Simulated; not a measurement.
# CuSn2 (built on the sites of a database entry of Zr2Cu): a soft mode frozen in, part 3 of 3

Aim: this structure of CuSn2 (built on the sites of a database entry of Zr2Cu) is to be tested for unstable modes, and one is followed downhill.

DFT PBEsol, scalar-relativistic, plane waves, PAW.

So far. Step 5 (Energy along the mode, all amplitudes (two of the runs …): The lowest of the steps tried is at 0.14 Å, 0.587 meV/atom below the parent; the bottom of the well need not coincide with a step. Step 7 (The new phase in its own primitive cell): The largest force component left is 0.50 meV/Å and the pressure is -0.001 GPa, within the tolerances set. The cell now holds 21.06 Å³/atom. The relaxed cell has a, b, c = 12.495, 4.791, 4.222 Å (conventional setting).

The structure was built from a prototype and need not be the compound's stable phase.

## Step 8: Modes of the new phase, k-mesh 8×8×8

A relaxed structure may still be a saddle point, so its zone-centre modes are computed. No field response is asked, since the mesh shows no gap.

File input.yaml:

```yaml
crystal:
  lattice:
    - [6.2472930547, -2.3956384836, 0.0]
    - [6.2472930547, 2.3956384836, 0.0]
    - [0.0, 0.0, 4.2224979524]
  atoms:
    - { symbol: Sn, position: [0.3693861358, 0.9092106271, 0.75] }
    - { symbol: Sn, position: [0.9092106271, 0.3693861358, 0.25] }
    - { symbol: Sn, position: [0.0907893729, 0.6306138642, 0.75] }
    - { symbol: Sn, position: [0.6306138642, 0.0907893729, 0.25] }
    - { symbol: Cu, position: [0.6700590317, 0.3299409683, 0.75] }
    - { symbol: Cu, position: [0.3299409683, 0.6700590317, 0.25] }
kpoints:
  mp_grid: { grid: [8, 8, 8] }
hamiltonian:
  xc: pbesol
scf:
  occupations: { method: methfessel_paxton, width: 0.15 }
output:
  eigenvalues: true
phonons:
  method: dfpt
```

Launch:

```bash
> dft run input.yaml --threads 8 --pin off --max-ram 14336MiB --backend cpu --events-out ev --progress --plain --runs-dir out
```

Numbers of over 12 decimals in the logs are rounded to 6 here.

The program printed:

```text
zone centre: on kpoints.mp_grid the ground state, and the responses unless they are solved on pairs of k-points, stand on 170 of the mesh's 512 k-points, reduced under 2 symmetry operations, with k and −k counted as one. Each operation leaves every solved displacement unchanged or reverses it
[...]
Crystal: 6 atoms, lattice volume = 126.390 Å³
Basis set: ecut = 420 eV, 2451 PW (Γ), exchange–correlation on 90×90×60 points (8 copies of the dense FFT grid, shifted against one another)
Bands: 57, of which v1, the nominal top of the filled ones, is band 47 counted from 1 (46 counted from 0)
Symmetry: 8 space group operations
k-points: 170 of 512 (irreducible under 2 space group operations, time reversal used)
[...]
SCF iter   1: F=—  HF=-36976.248831 eV  |F-HF|=—  |Δ(HF+E_count)|=         —  Δρ=1.04e-2  dr2=8.88e-2  ethr=1.77e-3  ⟨swp⟩=7.6  Hψ=39756  notcnv=0  defer=56
[...]
SCF iter  11: F=-36976.231000 eV  HF=-36976.231000 eV  |F-HF|=0.00e0  |Δ(HF+E_count)|=  1.46e-11  S|Δr|=    0.00e0  Δρ=6.46e-8  dr2=7.11e-12  ethr=1.00e-12  ⟨swp⟩=10.3  Hψ=53145  notcnv=0
SCF 1 converged in 11 iterations: F = -36976.231000 eV  dr2 = 7.11e-12
[...]
DFPT response loops at Γ: preconditioner auto → Kerker (q_TF=auto, 2.597 Å⁻¹) (partly filled bands, converged f_vac=0.000); β = 1.00, the filter's whole step (`scf.mixing.beta` (0.50) is not read by the response loops under this deck's `scf.mixing.preconditioner`; to damp them name `kerker` or `kerker_dos`, under which they read `scf.mixing.beta`, and type it under 1.00, their step now; both keys bind the ground state too); Broyden in place of MSR1
SCF converged after 11 iterations
[...]
Free energy (F): -36976.231000 eV
[...]
Internal energy: -36976.231553 eV  (E = F + TS)
E sigma→0 (E₀):  -36976.231139 eV
Entropy (-TS):   0.000553 eV (0.092 meV/atom)
Fermi energy:    12.474091 eV
[...]
--- Band table (eV; the first three rows and the last of 170) ---
  k-point 0: bands = [... 43 lower, 10.2017, 10.2162, 10.7605, 12.7421, 13.7405, 15.3364, 15.4819, 16.2482, ... 6 higher]
  k-point 1: bands = [... 43 lower, 10.3198, 10.7289, 10.8529, 12.7660, 13.2841, 14.4538, 15.6957, 16.1191, ... 6 higher]
  k-point 2: bands = [... 43 lower, 10.6808, 11.0229, 11.1558, 11.7394, 12.0440, 14.3895, 14.6596, 15.2083, ... 6 higher]
  k-point 169: bands = [... 43 lower, 10.7695, 11.2884, 11.2884, 13.3838, 13.3838, 13.8215, 13.8215, 14.1291, ... 6 higher]
--- Phonons (Γ-DFPT): 6 representative perturbations + reference, on 170 of 512 k-points (Σ response iterations 22) ---
  k mesh reduced under 2 symmetry operations, with k and −k counted as one. Each operation leaves every solved displacement unchanged or reverses it
  ASR residual: 3.417e-4 → 0.000e0 eV/Å²; symmetrization residual: 2.776e-4 eV/Å²
  ASR residual per site (eV/Å²): 3.42e-4 3.42e-4 3.42e-4 3.42e-4 1.42e-4 1.42e-4
  Γ frequencies (cm⁻¹): -18.36 -9.34 0.00 0.00 0.00 55.27 71.78 85.55 94.84 99.99 104.15 116.20 116.83 117.79 117.80 148.15 155.49 170.13
  non-analytic LO–TO correction: not included (Born effective charges unavailable; polar crystals: no LO–TO splitting at Γ)
```

Run time: 2.2 min. Hardware: 8 threads of Arm Neoverse V2, shared host; peak memory 4 GiB.

This step gave:

```yaml
sum_rule_residual_before_enforcement: 3.42e-4 eV/Å²
point_group: mmm
highest_optical_mode_at_the_zone_centre_no_lo_to_term: 170.1 cm⁻¹
lowest_optical_zone_centre_mode: -18.36 cm⁻¹
```

Patterns of degenerate modes are one choice out of their space. Modes at Γ, with each element's share of the kinetic energy (negative means imaginary):

```
mode  frequency (cm⁻¹)      symmetry  Sn %  Cu %
   1             -18.4           B1g    97     3
   2              -9.3           B2u    71    29
   3               0.0      acoustic    79    21
   4               0.0      acoustic    79    21
   5               0.0      acoustic    79    21
   6              55.3           B2g   100     0
   7              71.8           B1g   100     0
   8              85.5            Ag    49    51
   9              94.8           B3u    76    24
  10             100.0           B3g    66    34
  11             104.2            Ag    81    19
  12             116.2           B1u    21    79
  13             116.8           B1g     3    97
  14             117.8  not assigned    50    50
  15             117.8  not assigned   100     0
  16             148.2            Ag    69    31
  17             155.5           B3u    45    55
  18             170.1           B3g    34    66
```

Displacements in mode 1 (-18.4 cm⁻¹), the largest set to 1:
```
Sn1 -0.50  1.00  0.00
Sn2  0.50  1.00  0.00
Sn3 -0.50 -1.00  0.00
Sn4  0.50 -1.00  0.00
Cu5  0.37  0.00  0.00
Cu6 -0.37  0.00  0.00
```

Displacements in mode 12 (116.2 cm⁻¹), the largest set to 1:
```
Sn1  0.00  0.00 -0.27
Sn2  0.00  0.00 -0.27
Sn3  0.00  0.00 -0.27
Sn4  0.00  0.00 -0.27
Cu5  0.00  0.00  1.00
Cu6  0.00  0.00  1.00
```

Before it was imposed, the acoustic sum rule was missed by 3.4e-4 eV/Å². Small misses are needed for a sound result but don't prove that mesh and cutoff are converged. The lowest optical mode is imaginary, 18.4i cm⁻¹, so the energy falls along it.

## Step 9: The phases reached

The phases reached along the modes that were followed are set side by side.

Energies are those of the first relaxation, on the mesh of the frozen mode; space group, volume and gap are those of the last relaxation. Phases, by row:

```
            mode frozen in  space group  energy from parent (meV/atom)  volume (Å³/atom)  gap on mesh (eV)  lowest zone-centre optical mode (cm⁻¹)  largest shift (Å)
                    parent       I4/mmm                              0             20.88                 0                                       –                  –
q = (0, -0.5, 0), 32i cm⁻¹         C2/m                          -3.02                21                 0                                    27.1              0.239
q = (0, 0, -0.5), 10i cm⁻¹         Cmcm                          -9.58             21.06                 0                                   -18.4              0.383
```

## Step 10: What came out

- unstable mode of the parent: q = (0, 0, -0.5), 10i cm⁻¹
- depth at the lowest point sampled: 0.587 meV/atom
- largest atomic shift at that point: 0.14 Å
- space group reached (within 0.01 Å): Cmcm
- energy gained over the parent (first relaxation, on the mesh of the frozen mode): 9.58 meV/atom
- volume per atom, phase reached: 21.1 Å³
- lowest optical zone-centre mode, phase reached: -18.4 cm⁻¹
- highest optical mode at the zone centre (no LO-TO term), phase reached: 170 cm⁻¹

Along this mode the structure falls into Cmcm, 9.58 meV/atom below the parent. At the parent's cell the well is 0.587 meV/atom deep on the steps tried, with its lowest point at a shift of 0.14 Å. Relaxing atoms and cell changes the gain by +9.00 meV/atom against the lowest step (energies at zero smearing). Most of the total comes from this relaxation. The new phase still has an imaginary mode at the zone centre of its cell, so it is a saddle point on the way to a lower structure. How so shallow a well moves with the k mesh was not tested. Of the 2 patterns followed to their end from this parent, this one reaches the lowest energy. Each path keeps the symmetry of its pattern, so a lower phase may lie along a pattern not tried. The q mesh stands for a supercell only 6.3 Å across, so branches between the solved wavevectors are rough. With no gap, or one that is small against the smearing, the frequencies hang on the k mesh and the smearing, most of all near Kohn anomalies. The phonon runs are without spin polarisation, although the cell has an odd electron count. Spin-orbit coupling is left out, which can matter for the heavy elements here. A phonon run warned that its eigensolver left some bands unconverged in a pass. The starting cell was built on a prototype and not taken from a measurement, so the phase need not exist.

[Logs are printed without paths, hosts, clocks, repeated set-up lines and the standing remarks that a program may print on its own settings, such as how far it seeks lower states.]

[Hosts, paths, dates, database ids (printed as entryN), source tags and the programs' standing remarks are cut or masked in the printed files.]
